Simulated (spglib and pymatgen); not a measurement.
# Zr5Sn3S structure problem

```
Zr5Sn3S
1.0
    8.55761     0.00000     0.00000
   -4.27881     7.41111     0.00000
    0.00000     0.00000     5.98855
Zr Sn S
10 6 2
Direct
  0.33333   0.66667   0.50000
  0.66667   0.33333   0.50000
  0.66667   0.33333   0.00000
  0.33333   0.66667   0.00000
  0.74780   0.00000   0.25000
  0.25220   0.00000   0.75000
  0.74780   0.74780   0.75000
  0.25220   0.25220   0.25000
  0.00000   0.74780   0.25000
  0.00000   0.25220   0.75000
  0.39953   0.00000   0.25000
  0.60047   0.00000   0.75000
  0.39953   0.39953   0.75000
  0.60047   0.60047   0.25000
  0.00000   0.39953   0.25000
  0.00000   0.60047   0.75000
  0.00000   0.00000   0.50000
  0.00000   0.00000   0.00000
```

Task: Give the reciprocal lattice vectors (with 2π) and the volume of the Brillouin zone.

Result: rows in 1/Å:
```
0.7342  0.4239  0.0000
0.0000  0.8478  0.0000
0.0000  0.0000  1.0492
```

Zone volume 0.6531 Å⁻³.

Task: Reduce the Γ-centred 3×3×4 Monkhorst–Pack mesh by symmetry and time reversal: how many points are left?

Result: 9 of 36.

Structure: Materials Project mp-1189510, relaxed with DFT. Worked out with spglib and pymatgen to 0.01 Å.
